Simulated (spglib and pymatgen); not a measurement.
Total pair distribution g(r) of the ideal crystal, all pairs weighted alike, broadened by a Gaussian of σ = 0.08 Å:

(r (Å), g(r)): (2.4, 0.00); (2.5, 0.09); (2.6, 1.02); (2.7, 2.54); (2.8, 1.33); (2.9, 0.15); (3.0, 0.00); (3.1, 0.00); (3.2, 0.00); (3.3, 0.00); (3.4, 0.00); (3.5, 0.00); (3.6, 0.15); (3.7, 2.55); (3.8, 9.37); (3.9, 7.22); (4.0, 1.17); (4.1, 0.04); (4.2, 0.00); (4.3, 0.00); (4.4, 0.00); (4.5, 0.06); (4.6, 0.55); (4.7, 1.13); (4.8, 0.49); (4.9, 0.04); (5.0, 0.00); (5.1, 0.00); (5.2, 0.05); (5.3, 0.78); (5.4, 2.45); (5.5, 1.62); (5.6, 0.22); (5.7, 0.01); (5.8, 0.01); (5.9, 0.25); (6.0, 1.48)

Pick the candidate that matches the pair distribution.
(A) Rb2TeBr6, I4/m (No. 87), a = b = 7.6442 Å, c = 10.9781 Å, α = β = γ = 90.00°
(B) K2TeBr6, Fm-3m (No. 225), a = b = c = 10.9333 Å, α = β = γ = 90.00°
(C) Rb2TeBr6, Fm-3m (No. 225), a = b = c = 10.8517 Å, α = β = γ = 90.00°
(D) Rb2SnTe5, I4cm (No. 108), a = b = 8.9300 Å, c = 15.6986 Å, α = β = γ = 90.00°

C, Rb2TeBr6, Fm-3m (No. 225), a = b = c = 10.8517 Å, α = β = γ = 90.00°

Other candidates: K2TeBr6, DFT-relaxed, Materials Project mp-23505; Rb2SnTe5, DFT-relaxed, Materials Project mp-1423122; Rb2TeBr6, DFT-relaxed, Materials Project mp-570324.

Coordinates from mp-23383 of the Materials Project (computed, not measured). (spglib and pymatgen; tolerance 0.01 Å.)
